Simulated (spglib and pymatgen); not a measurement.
Simulated powder pattern, Cu Kα, λ = 1.54184 Å (kinematic, ideal powder, no thermal factors, no anomalous dispersion; the 14 strongest lines at most, above 1 %, up to 2θ = 90°):

```tsv
2θ (°)	I/Imax (%)
21.10	100
28.27	59
31.67	45
32.50	13
38.37	15
42.96	17
46.02	13
47.78	10
50.57	20
54.34	19
55.06	8.2
56.41	8.3
66.15	8.4
68.03	7.5
```

Q: Pick the candidate that matches the pattern.
A) CsAl(MoO4)2, P-3m1 (No. 164), a = b = 5.6503 Å, c = 8.2648 Å, α = β = 90.00°, γ = 120.00°
B) CsEr(MoO4)2, P-3m1 (No. 164), a = b = 6.0497 Å, c = 8.2339 Å, α = β = 90.00°, γ = 120.00°
C) CsLiMoO4, F-43m (No. 216), a = b = c = 8.3921 Å, α = β = γ = 90.00°
D) CsFe(MoO4)2, P-3m1 (No. 164), a = b = 5.7988 Å, c = 8.3525 Å, α = β = 90.00°, γ = 120.00°

A: A, CsAl(MoO4)2, P-3m1 (No. 164), a = b = 5.6503 Å, c = 8.2648 Å, α = β = 90.00°, γ = 120.00°

Other candidates: CsFe(MoO4)2, DFT-relaxed, Materials Project mp-1104989; CsEr(MoO4)2, DFT-relaxed, Materials Project mp-1213682; CsLiMoO4, DFT-relaxed, Materials Project mp-551629.

Coordinates from mp-505784 of the Materials Project (computed, not measured). Analysis: spglib and pymatgen, 0.01 Å.
